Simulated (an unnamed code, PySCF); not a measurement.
Breaking the C2–H5 bond in CHF3 (SMILES FC(F)F) (multiplicity 1 held, fragments rigid). Energies count from the point at 1.090 Å.
Geometry at that point (charge 0, multiplicity 1):
```xyz
5

F      1.114    -0.585    -0.103
C      0.006     0.027     0.338
F     -1.059    -0.686    -0.053
F     -0.063     1.240    -0.228
H      0.027     0.115     1.425
```

Restricted levels (R-, RO-) in cc, def2 and unpolarised 6-31G sets keep to the state of the molecule at rest. Unrestricted levels (U-) break spin symmetry where that is lower. Curves can end on different states.

Rows in 3-21G carry no dispersion term and start afresh at each structure.

Codes used: unnamed code (Gaussian orbitals); PySCF for 3-21G rows. Values without a source in brackets are computed.

One of these levels gives 4.025 eV for the energy at R = 3.489 Å. Which?
A) R-HF/3-21G
B) U-r2SCAN/cc-pVTZ
C) U-HF/cc-pVTZ
D) R-PBE/cc-pVTZ

C, U-HF/cc-pVTZ. The others give 9.200 (R-HF/3-21G), 5.851 (R-PBE/cc-pVTZ), 4.679 (U-r2SCAN/cc-pVTZ)

Doubts at one or more of the structures used: a restricted determinant that unrestricted orbitals would lower (R-HF/3-21G, R-PBE/cc-pVTZ); a spin-contaminated determinant (U-HF/cc-pVTZ, U-r2SCAN/cc-pVTZ).

The unnamed code is a program for electronic structure.
